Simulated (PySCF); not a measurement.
Gas-phase reaction: Si(CH3)4 + CH4 + 3 SiCl3 = 4 CH3SiHCl2 + CCl

Energies from PySCF, thermal terms from the rigid-rotor harmonic-oscillator model, ideal gas at 1 bar. † marks an energy on the PBE0/def2-TZVP geometry and frequencies; other levels use their own. MP2 freezes the core. 6-31G* has spherical d functions here. Open shells (unrestricted): SiCl3 (multiplicity 2), CCl (multiplicity 2); the rest are closed-shell singlets. Spin-orbit splitting is ignored; it lowers the true energy and changes the entropy of CCl. B3LYP is the form with VWN-RPA correlation. MP2 isn't extrapolated to the basis-set limit.

MP2/def2-TZVPP† gives ΔH°(298 K) = 149 kJ.

Q: What do ωB97X-V/def2-TZVP†, B3LYP/6-31G*, r2SCAN/def2-TZVP† give?

A: ωB97X-V/def2-TZVP†: 111 kJ; B3LYP/6-31G*: 147 kJ; r2SCAN/def2-TZVP†: 179 kJ. For scale, ΔH°(298 K) is 149 kJ at this level, 115 kJ at ωB97M-V/def2-TZVP†, and runs from 36 to 198 kJ over the 18 levels computed.
